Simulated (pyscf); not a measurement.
Optimised with ωB97X-D3(BJ)/def2-SVP in PySCF. Correlated levels are frozen-core, on RHF or UHF. ΔMP2 is the change of the MP2 total energy from the triple- to the quadruple-zeta basis.

**Question.** Estimate by transition-state theory (the high-pressure limit) the rate constant of H₂Si=SiH₂ + SiH₄ -> H₃Si–SiH₂–SiH₃ (singlet surface; H–Si broken, Si–Si, H–Si formed) at 298 K, with CCSD(T)/def2-TZVPP + ΔMP2(QZVPP) energies (ideal gas, 1 atm, RRHO with modes under 100 cm⁻¹ raised to 100, one conformer, R ln 2 for rigid chiral ones; no tunnelling).

**Answer.** The electronic barrier is 18.2 kcal/mol and the thermal terms add +9.8, so ΔG‡ = 27.9 kcal/mol. With k_BT/h = 6.21e+12 s⁻¹ and RT = 0.592 kcal/mol, and a volume of 4.06e-20 cm³ per molecule at 1 atm, k = 8.3e-28 cm³ molecule⁻¹ s⁻¹. The product is born with the 68 kcal/mol of the reverse barrier and needs collisions to keep. Wigner's tunnelling factor for 375i cm⁻¹ would be 1.14. A shift of 1 kcal/mol in the barrier changes k by a factor 5.4. At the saddle there is also a short Si–Si contact that neither side keeps. This is the saddle that the search found; another between the same sides may lie lower. The CCSD(T) − MP2 part came from the unnamed code, without density fitting, on the same reference.
